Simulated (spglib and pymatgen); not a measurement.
Simulated powder pattern, Co Kα, λ = 1.79026 Å (kinematic, ideal powder, no thermal factors, no anomalous dispersion; the 14 strongest lines at most, above 1 %, up to 2θ = 90°):

```csv
2θ (°),I/Imax (%)
13.50,57
14.69,99
14.93,100
16.36,55
20.93,21
21.60,21
22.32,22
27.45,17
32.09,16
32.35,25
33.11,20
35.44,19
35.66,22
37.02,16
```

Question: To which candidate does the pattern belong?
A) K(CrS2)2, P2/m (No. 10), a = 5.8732 Å, b = 3.4831 Å, c = 7.6501 Å, α = γ = 90.00°, β = 90.28°
B) K4Ta2S11, P-1 (No. 2), a = 7.4750 Å, b = 11.5474 Å, c = 11.7749 Å, α = 68.69°, β = 86.31°, γ = 85.16°
C) K2PtS15, Cc (No. 9), a = 15.2416 Å, b = 9.9433 Å, c = 12.5924 Å, α = γ = 90.00°, β = 91.81°
D) K3VS4, Pnma (No. 62), a = 9.1511 Å, b = 10.5830 Å, c = 9.2084 Å, α = β = γ = 90.00°

Answer: C, K2PtS15, Cc (No. 9), a = 15.2416 Å, b = 9.9433 Å, c = 12.5924 Å, α = γ = 90.00°, β = 91.81°

Other candidates: K(CrS2)2, DFT-relaxed, Materials Project mp-1238894; K3VS4, DFT-relaxed, Materials Project mp-3529; K4Ta2S11, DFT-relaxed, Materials Project mp-18664.

Coordinates from mp-652663 of the Materials Project (computed, not measured). By spglib and pymatgen, symprec 0.01 Å.
